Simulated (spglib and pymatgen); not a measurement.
## Sr3RhN3 structure problem

An unreduced description of a crystal follows.

```cif
data_N6Rh2Sr6
_chemical_formula_sum 'N6 Rh2 Sr6'
_space_group_name_H-M_alt 'P 1'
_space_group_IT_number 1
_cell_length_a 13.31865
_cell_length_b 7.68953
_cell_length_c 14.33677
_cell_angle_alpha 36.436
_cell_angle_beta 158.277
_cell_angle_gamma 150.000
loop_
_space_group_symop_operation_xyz
  'x, y, z'
loop_
_atom_site_label
_atom_site_type_symbol
_atom_site_fract_x
_atom_site_fract_y
_atom_site_fract_z
_atom_site_occupancy
N1 N 0.71512 0.63248 0.03687 1
N2 N 0.62082 0.33742 0.53687 1
N3 N 0.90793 0.31313 0.03687 1
N4 N 0.81362 0.01808 0.53687 1
N5 N 0.10868 0.12033 0.53687 1
N6 N 0.42007 0.53023 0.03687 1
Rh1 Rh 0.68104 0.82528 0.03687 1
Rh2 Rh 0.84771 0.82528 0.53687 1
Sr1 Sr 0.87767 0.45783 0.53687 1
Sr2 Sr 0.42033 0.36793 0.53687 1
Sr3 Sr 0.10842 0.28262 0.03687 1
Sr4 Sr 0.28362 0.00048 0.03687 1
Sr5 Sr 0.24512 0.65008 0.53687 1
Sr6 Sr 0.65108 0.19273 0.03687 1
```

What is the symmetry of this crystal? Give space group, standard cell and sites.

Hexagonal, point group 6/m, Pearson symbol hP14; the primitive cell holds 14 atoms. Sites, in one of the equivalent choices of origin:

Space group P6₃/m (No. 176); a = 7.6895 Å, b = 7.6895 Å, c = 5.3063 Å, α = 90.00°, β = 90.00°, γ = 120.00°

```csv
atom,site,symmetry,x,y,z
Sr,6h,m..,0.3633,0.2693,0.2500
Rh,2c,-6..,0.3333,0.6667,0.2500
N,6h,m..,0.1064,0.4057,0.2500
```

Coordinates from mp-1245993 of the Materials Project (computed, not measured). Analysis: spglib and pymatgen, 0.01 Å.
